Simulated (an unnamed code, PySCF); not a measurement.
NaH, SMILES [NaH].

Coordinates come from a B3LYP-D3(BJ)/def2-TZVPD optimisation.

Vertical ionisation energy (IE) and electron affinity (EA) in eV. Rows of orbital energies are one-electron estimates. Where ΔSCF, EOM or ADC give a negative EA the extra electron is unbound and the value depends on the basis.

| level | IE | EA |
|---|---|---|
| −ε(HOMO), −ε(LUMO), ωB97X/def2-TZVPD (PySCF) | 7.29 | -0.06 |
| −ε(HOMO), −ε(LUMO), CAM-B3LYP/def2-TZVPD (PySCF) | 6.49 | 0.82 |
| −ε(HOMO), −ε(LUMO), PBE/def2-TZVPD (PySCF) | 4.25 | 1.80 |
| ΔSCF, CAM-B3LYP/def2-TZVPD (unnamed code), final states of multiplicity 2 and 2 | 7.52 | 0.31 |
| ΔSCF, PBE/def2-TZVPD (unnamed code), final states of multiplicity 2 and 2 | 7.38 | 0.34 |

Task: What vertical singlet–triplet gap does ΔSCF give with CAM-B3LYP/def2-TZVPD (unnamed code) and with PBE/def2-TZVPD (unnamed code)? (Estimate from the structure and the level; the computed values follow.)

Result: 2.77 and 2.61 eV (triplet above singlet where positive).
